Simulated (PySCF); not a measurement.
Gas-phase reaction: N2 + Si2H6 → 2 H2SiNH

Computed with PySCF and rigid-rotor harmonic-oscillator thermochemistry at 1 bar. † marks an energy on the PBE0/def2-TZVP geometry and frequencies; other levels use their own. All species are closed-shell singlets. H2SiNH: computed as isolated molecules; such fragments, hydroxides, amides, oligomers or adducts are transient or little studied in the gas.

M06-2X/def2-TZVP† gives ΔH°(298 K) = 262 kJ.

Task: What do LDA/def2-TZVP†, PBE/def2-SVP, r2SCAN/def2-TZVP† give?

Result: LDA/def2-TZVP†: 204 kJ; PBE/def2-SVP: 268 kJ; r2SCAN/def2-TZVP†: 246 kJ. For scale, ΔH°(298 K) is 262 kJ at this level, 262 kJ at ωB97M-V/def2-TZVP†, and runs from 204 to 395 kJ over the 19 levels computed.
